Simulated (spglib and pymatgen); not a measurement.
**TlPd2Se3: one structure**

```yaml
crystal:
  lattice:
    - [7.41884, 0.00000, 0.00000]
    - [-3.70942, 6.42490, 0.00000]
    - [0.00000, 0.00000, 5.95141]
  atoms:
    - { symbol: Tl, position: [0.66667, 0.33333, 0.64265] }
    - { symbol: Tl, position: [0.33333, 0.66667, 0.35735] }
    - { symbol: Pd, position: [0.00000, 0.00000, 0.00000] }
    - { symbol: Pd, position: [0.00000, 0.50000, 0.00000] }
    - { symbol: Pd, position: [0.50000, 0.50000, 0.00000] }
    - { symbol: Pd, position: [0.50000, 0.00000, 0.00000] }
    - { symbol: Se, position: [0.83053, 0.16947, 0.21435] }
    - { symbol: Se, position: [0.16947, 0.83053, 0.78565] }
    - { symbol: Se, position: [0.83053, 0.66106, 0.21435] }
    - { symbol: Se, position: [0.16947, 0.33894, 0.78565] }
    - { symbol: Se, position: [0.33894, 0.16947, 0.21435] }
    - { symbol: Se, position: [0.66106, 0.83053, 0.78565] }
```

Task: Give the reciprocal lattice vectors (with 2π) and the volume of the Brillouin zone.

Result: rows in 1/Å:
```
0.8469  0.4890  0.0000
0.0000  0.9779  0.0000
0.0000  0.0000  1.0557
```

Zone volume 0.8744 Å⁻³.

Task: Reduce the Γ-centred 4×4×4 Monkhorst–Pack mesh by symmetry and time reversal: how many points are left?

Result: 13 of 64.

Structure: Materials Project mp-7038, relaxed with DFT. Analysis: spglib and pymatgen, 0.01 Å.
